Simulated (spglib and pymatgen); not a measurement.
**Ho(GaFe)6 in Immm**

Space group Immm (No. 71); a = 5.0052 Å, b = 8.5287 Å, c = 8.6031 Å, α = β = γ = 90.00°

| atom | site | symmetry | x | y | z |
|---|---|---|---|---|---|
| Ho | 2a | mmm | 0.0000 | 0.0000 | 0.0000 |
| Ga | 4j | mm2 | 0.5000 | 0.0000 | 0.1867 |
| Ga | 4i | mm2 | 0.0000 | 0.0000 | 0.3451 |
| Ga | 4g | m2m | 0.0000 | 0.3334 | 0.0000 |
| Fe | 8k | -1 | 0.2500 | 0.2500 | 0.2500 |
| Fe | 4h | m2m | 0.5000 | 0.2424 | 0.0000 |

Task: Expand the sites to the full conventional cell.

Result: 26 atoms, in fractional coordinates:

```tsv
atom	x	y	z
Ho	0.0000	0.0000	0.0000
Ho	0.5000	0.5000	0.5000
Ga	0.0000	0.5000	0.3133
Ga	0.0000	0.5000	0.6867
Ga	0.5000	0.0000	0.1867
Ga	0.5000	0.0000	0.8133
Ga	0.0000	0.0000	0.3451
Ga	0.0000	0.0000	0.6549
Ga	0.5000	0.5000	0.1549
Ga	0.5000	0.5000	0.8451
Ga	0.0000	0.3333	0.0000
Ga	0.0000	0.6667	0.0000
Ga	0.5000	0.1667	0.5000
Ga	0.5000	0.8333	0.5000
Fe	0.2500	0.2500	0.2500
Fe	0.2500	0.2500	0.7500
Fe	0.2500	0.7500	0.2500
Fe	0.2500	0.7500	0.7500
Fe	0.7500	0.2500	0.2500
Fe	0.7500	0.2500	0.7500
Fe	0.7500	0.7500	0.2500
Fe	0.7500	0.7500	0.7500
Fe	0.0000	0.2576	0.5000
Fe	0.0000	0.7424	0.5000
Fe	0.5000	0.2424	0.0000
Fe	0.5000	0.7576	0.0000
```

The structure is the DFT-relaxed one (GGA, GGA+U or r2SCAN) of Materials Project entry mp-1104739. By spglib and pymatgen, symprec 0.01 Å.
